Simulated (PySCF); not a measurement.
Vertical excitations of a molecule GeH₈N₂Si from TDDFT-B3LYP/def2-SVPD (PySCF), as energy in eV (oscillator strength): 5.88 (0.013), 6.25 (0.035), 6.32 (0.024), 6.51 (0.005), 6.72 (0.040), 6.90 (0.010), 7.00 (0.037), 7.32 (0.063), 7.45 (0.003), 7.54 (0.023). Lowest triplet (TDA): 5.58 eV. The structure is a stationary point at B3LYP-D3(BJ)/def2-SVP. The values are those of a single conformer.

### Question
Pick the molecule that these values belong to.
(A) [NH2][GeH]([NH2])[SiH3]
(B) N[SiH2][GeH2][NH2]
(C) N[SiH2][NH][GeH3]
(D) N[SiH](N)[GeH3]

### Answer
C, N[SiH2][NH][GeH3]
